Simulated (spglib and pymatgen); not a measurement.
## CsVNiF₆: a form to analyse

The cell below is in an arbitrary setting: basis, origin, orientation and order of atoms are not standard.

```
CsVNiF6
1.0
    3.67212     3.79460    -5.23208
   -7.34423     0.00000    10.46415
    7.34423    -7.58921     0.00000
Cs F Ni V
2 12 2 2
Direct
  0.28521   0.43850   0.82430
  0.79573   0.44902   0.57956
  0.50931   0.05202   0.13608
  0.01395   0.05666   0.88840
  0.06699   0.83086   0.51546
  0.26807   0.43140   0.51546
  0.68083   0.83412   0.52211
  0.17297   0.82626   0.26818
  0.77271   0.43604   0.26778
  0.90797   0.06126   0.13568
  0.81287   0.45612   0.88840
  0.57163   0.83550   0.26778
  0.30823   0.45148   0.13608
  0.40011   0.05340   0.88175
  0.04047   0.44376   0.20193
  0.04047   0.94376   0.70193
  0.54047   0.94376   0.20193
  0.54047   0.44376   0.20193
```

Reduce this cell to its standard setting and name the space group.

Orthorhombic, point group mmm, Pearson symbol oI36; the primitive cell holds 18 atoms. Sites, in one of the equivalent choices of origin:

Space group Imma (No. 74); a = 7.3442 Å, b = 7.5892 Å, c = 10.4642 Å, α = β = γ = 90.00°

```json
[
 {"atom": "Cs", "site": "4e", "symmetry": "mm2", "x": "0.0000", "y": "0.2500", "z": "0.1224"},
 {"atom": "V", "site": "4b", "symmetry": "2/m..", "x": "0.0000", "y": "0.0000", "z": "0.5000"},
 {"atom": "Ni", "site": "4d", "symmetry": ".2/m.", "x": "0.2500", "y": "0.2500", "z": "0.7500"},
 {"atom": "F", "site": "4e", "symmetry": "mm2", "x": "0.0000", "y": "0.2500", "z": "0.4338"},
 {"atom": "F", "site": "4e", "symmetry": "mm2", "x": "0.0000", "y": "0.7500", "z": "0.1798"},
 {"atom": "F", "site": "16j", "symmetry": "1", "x": "0.1897", "y": "0.0503", "z": "0.6238"}
]
```

Structure: Materials Project mp-1228899, relaxed with DFT. (spglib and pymatgen; tolerance 0.01 Å.)
